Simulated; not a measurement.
## Unnamed-code run on LaBr3 (P6_3/m, 8 atoms in the cell): self-consistent single point

Computed with HSE06, default PAW files made with PBE (plane waves; the unnamed code).

Input as run:

Input for the unnamed code:
```yaml
crystal:
  lattice:
    - [7.959729, 0.000000, 0.000000]
    - [-3.979864, 6.893327, 0.000000]
    - [0.000000, 0.000000, 4.457579]
  atoms:
    - { symbol: La, position: [0.666667, 0.333333, 0.750000] }
    - { symbol: La, position: [0.333333, 0.666667, 0.250000] }
    - { symbol: Br, position: [0.613450, 0.700200, 0.750000] }
    - { symbol: Br, position: [0.386550, 0.299800, 0.250000] }
    - { symbol: Br, position: [0.913250, 0.613450, 0.250000] }
    - { symbol: Br, position: [0.086750, 0.386550, 0.750000] }
    - { symbol: Br, position: [0.299800, 0.913250, 0.750000] }
    - { symbol: Br, position: [0.700200, 0.086750, 0.250000] }
basis:
  ecutwfc: 420.0 eV
kpoints:
  mp_grid:
    grid: [2, 2, 3]
hamiltonian:
  xc: hse06
  pseudopotentials:
    kind: paw
scf:
  occupations:
    method: gaussian
    width: 0.01 eV
output:
  forces: true
  eigenvalues: true
  stress: true
```

The program printed (abridged):

```
WARN the atoms were moved onto the symmetric positions of the space group found under crystal.symmetry.tolerance 1.0e-5 (fractional …
WARN output.stress: scf.convergence.dr2_threshold = 1e-7 eV (the SCF's general default) is looser than the 8e-10 eV advised for a printed stress (1e-10 eV for …
WARN output.stress: scf.exx.energy_threshold = 1e-6 eV is looser than the 8e-8 eV advised for a stress under a hybrid functional (1e-8 eV for each atom of the …
WARN dft: RAYON_NUM_THREADS=1 ignored (pool sized by the plan → 1); use --threads N
Pseudopotentials: kind: paw
Pseudopotential: La, paw, valence charge 11
Pseudopotential: Br, paw, valence charge 7
Crystal: 8 atoms, lattice volume = 244.583 Å³
Basis set: ecut = 420 eV, 4761 PW (Γ), exchange–correlation on 108×108×60 points (8 copies of the dense FFT grid, shifted against one another)
Bands: 40, of which v1, the nominal top of the filled ones, is band 32 counted from 1 (31 counted from 0)
Symmetry: 12 space group operations
Space group: P63/m (ITA 176), of the structure as read, at distance tolerance 6.3e-5 Å
k-points: 4 of 12
PAW frozen core: La, regenerated for the run's functional, and the local potential with it
PAW frozen core: Br, regenerated for the run's functional, and the local potential with it
Initial density: superposition of atomic densities (neutral atoms: chi_scale 0, normalization atom), corrected by the library's trained network
Initial wavefunctions: pseudopotential atomic-orbital guess
Eigensolver: davidson
Functional: x = pbe(κ = 0.804, μ = 0.2195149727645171), c = pbe(β = 0.06672455060314922), warm-up for x = pbe(κ = 0.804, μ = 0.2195149727645171) + 0.25 (exact − pbe) at short range (hse, ω = 0.20786987370883472 Å⁻¹), c = pbe(β = [...]
   [... inner SCF lines left out ...]
SCF 1 stopped early in 4 iterations: F = -29215.332469 eV  dr2 = 1.14e-4
Functional: x = pbe(κ = 0.804, μ = 0.2195149727645171) + 0.25 (exact − pbe) at short range (hse, ω = 0.20786987370883472 Å⁻¹), c = pbe(β = 0.06672455060314922); HSE06 as pw.x's `hse` composes it (authors' and Libxc's form: `xc: wpbeh`)
Exchange kernel: α = 0.2500, screened, ω = 0.2079 Å⁻¹, Wigner–Seitz truncation, v(0) = 1022.5047 eV·Å³, q-mesh 2×2×3, nearest image of the exchange supercell L = 13.37 Å, pair-density grid 32×32×20, without the augmentation charges, whose exchange [...]
SCF 2 stopped early in 7 iterations: F = -29236.647402 eV  dr2 = 4.12e-6
hybrid outer 1: dexx = +3.997e-2 eV, tail = 1.08e-4 eV
Exchange kernel: α = 0.2500, screened, ω = 0.2079 Å⁻¹, Wigner–Seitz truncation, v(0) = 1022.5047 eV·Å³, q-mesh 2×2×3, nearest image of the exchange supercell L = 13.37 Å, pair-density grid 32×32×20, without the augmentation charges, whose exchange [...]
SCF 3 converged in 5 iterations: F = -29236.647438 eV  dr2 = 3.01e-10
hybrid outer 2: dexx = +2.089e-6 eV, tail = 3.08e-8 eV, Δε = 1.86e-3 eV (about 3.38e-5 eV left of the loop's levels), ΔF = 7.51e-3 eV/Å (tail 6.53e-4)
hybrid SCF converged: 2 outer / 12 inner (+4 warm-up), last move |dexx| = 2.09e-6 eV, tail = 3.08e-8 eV
Stability not checked (fock_operator)
Free energy (F): -29236.647438 eV
Frozen-core exchange: fock
Harris-Foulkes:  -29236.647438 eV  (|F-HF|=8.37e-11)
Internal energy: -29236.647438 eV  (E = F + TS)
E sigma→0 (E₀):  -29236.647438 eV
Fermi energy:    6.335285 eV
--- Per-component energies (eV) ---
  E_band       = -310.264868
  E_kinetic    = 1182.790559
  E_local      = -2361.318720  (includes V_loc(G=0)·N_el)
  E_nonlocal   = 609.268371
  E_hartree    = 729.567089
  E_xc         = -1477.340058
  E_vxc        = -738.669294  (∫ρ·V_xc dr)
  E_exx        = -123.861437  (= α·E_x^exact, valence–valence)
  E_paw        = -24599.108603  (= ΣΔE_a)
  E_vpaw       = -213.747051  (= ΣTr[D̂ρ^β])
  E_aug_tail   = -0.000001  (compensation charges beyond the density's cutoff)
  E_ewald      = -3194.125205
  E_core_change = -2.519431  (= ΣΔE_core)
  E_smearing   = -0.000000  (= −TS)
  E_closure    = -0.000003  (closes the sum)
  Σ components = -29236.647438   (vs F -29236.647438, Δ=0.00e0)
--- Forces (eV/Å), atoms counted from 1 ---
  atom   1  La     0.00000000    -0.00000000     0.00000000
  atom   2  La     0.00000000     0.00000000     0.00000000
  atom   3  Br     0.04896152     0.03954498     0.00000000
  atom   4  Br    -0.04896152    -0.03954498     0.00000000
  atom   5  Br    -0.00976620     0.06217441     0.00000000
  atom   6  Br     0.00976620    -0.06217441     0.00000000
  atom   7  Br    -0.05872772     0.02262943     0.00000000
  atom   8  Br     0.05872772    -0.02262943     0.00000000
  max |Σ_I F_I| component: 6.94e-18 eV/Å
--- Stress (GPa, compression-positive) ---
        1.422935       0.000000       0.000000
       -0.000000       1.422935       0.000000
        0.000000       0.000000       1.677205
  P = ⅓ Tr σ = 1.5077 GPa (15.077 kbar)
  The stress holds the Pulay correction. Without it, at fixed plane waves, as pw.x and ABINIT print it: P = 1.4521 GPa
--- Band table (eV) ---
  k-point 0: bands = ["-29.7232", "-29.7152", "-12.7566", "-12.7566", "-12.4535", "-12.4535", "-12.2354", "-12.1985", "-11.1474", "-10.1655", "-10.1354", "-10.1354", "-9.8198", "-9.8198", "0.4499", "0.7904", "1.1666", "1.1666", "1.7550", "1.8483", [...]
  k-point 1: bands = ["-29.7120", "-29.7080", "-12.8033", "-12.7624", "-12.5264", "-12.5264", "-12.3498", "-12.3498", "-10.2990", "-10.2943", "-10.2943", "-10.1141", "-10.1141", "-9.8317", "0.7267", "0.8599", "0.8599", "1.0567", "1.0567", "1.5300", [...]
  k-point 2: bands = ["-29.7205", "-29.7179", "-12.8361", "-12.7750", "-12.5136", "-12.3567", "-12.2232", "-12.2109", "-10.7399", "-10.4293", "-10.1430", "-10.0839", "-9.9742", "-9.8199", "0.5572", "0.6737", "1.1373", "1.3751", "1.4677", "1.5646", [...]
  k-point 3: bands = ["-29.7106", "-29.7093", "-12.8457", "-12.8448", "-12.5626", "-12.4495", "-12.2983", "-12.2834", "-10.3818", "-10.3232", "-10.2611", "-10.1190", "-10.0037", "-9.8828", "0.2924", "0.6814", "0.9663", "1.1792", "1.3783", "1.3947", [...]
```

The run converged, with 16 iterations in all over 3 SCF loops.

The starting cell comes from a database of computed structures (which also holds hypothetical and non-ambient phases and stackings), without a prior relaxation at this level. Its lattice was rescaled by a random factor within 2.5 % of one. The unnamed code's pressure includes its estimate of the finite-basis (Pulay) stress.

Cost on one core of a shared machine: roughly 3 min.
